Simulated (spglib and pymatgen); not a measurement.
# Li2TcO3: one structure

The cell below is in an arbitrary setting: basis, origin, orientation and order of atoms are not standard.

```
Li2TcO3
1.0
    4.25952    -4.21619    -9.78295
    3.43316     0.00000     9.78295
    2.56422    -4.21619     0.00000
Li O Tc
8 12 4
Direct
  0.87904   0.60315   0.07986
  0.53304   0.75335   0.08726
  0.69954   0.66985   0.58776
  0.36654   0.83685   0.58676
  0.21764   0.44175   0.06406
  0.18704   0.90355   0.09466
  0.84844   0.06495   0.11046
  0.53304   0.25335   0.08726
  0.94514   0.52915   0.35336
  0.77764   0.63465   0.85306
  0.12154   0.46175   0.83236
  0.44274   0.79935   0.85576
  0.27804   0.36165   0.35266
  0.78804   0.14505   0.82186
  0.12094   0.97755   0.82116
  0.61094   0.21135   0.34296
  0.94454   0.04495   0.34216
  0.62334   0.70735   0.31876
  0.45514   0.29535   0.83156
  0.28844   0.87205   0.32146
  0.35114   0.32145   0.63296
  0.04984   0.02015   0.53686
  0.01624   0.48655   0.63766
  0.71494   0.18525   0.54156
```

Task: Reduce this cell to its standard setting and name the space group.

Result: Monoclinic, point group 2/m, Pearson symbol mS48; the primitive cell holds 24 atoms. Sites, in one of the equivalent choices of origin:

Space group C2/c (No. 15); a = 5.128 Å, b = 8.432 Å, c = 9.929 Å, α = γ = 90.00°, β = 99.83°

```tsv
atom	site	symmetry	x	y	z
Li	8f	1	0.2691	0.0807	0.5038
Li	4e	2	0.0000	0.5835	0.2500
Li	4c	-1	0.2500	0.2500	0.0000
Tc	4e	2	0.0000	0.2332	0.2500
Tc	4e	2	0.0000	0.0681	0.7500
O	8f	1	0.1252	0.0832	0.1199
O	8f	1	0.1351	0.4109	0.1363
O	8f	1	0.3635	0.2552	0.3633
```

Structure: Materials Project mp-1210877, relaxed with DFT. (spglib and pymatgen; tolerance 0.01 Å.)
